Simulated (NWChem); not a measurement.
```csv
,SMILES,formula,geometry optimised at
A,FC(F)Br,CHBrF2,PBE0/def2-SVP
B,C/C(F)=C\F,C3H4F2,PBE0/def2-SVP
C,[Ti]([F])([F])([OH])[F],TiHOF3,PBE0/def2-SVP
D,Oc1ccoc1,C4H4O2,PBE0/def2-SVP
```

Question: Rank by dipole moment, lowest first, as NWChem gives it at LDA (Slater exchange, VWN5)/6-31G*. Flexible species stand in one conformer each, which need not be the lowest.

Answer: B (0.62 D), A (1.39 D), D (2.02 D), C (2.50 D)
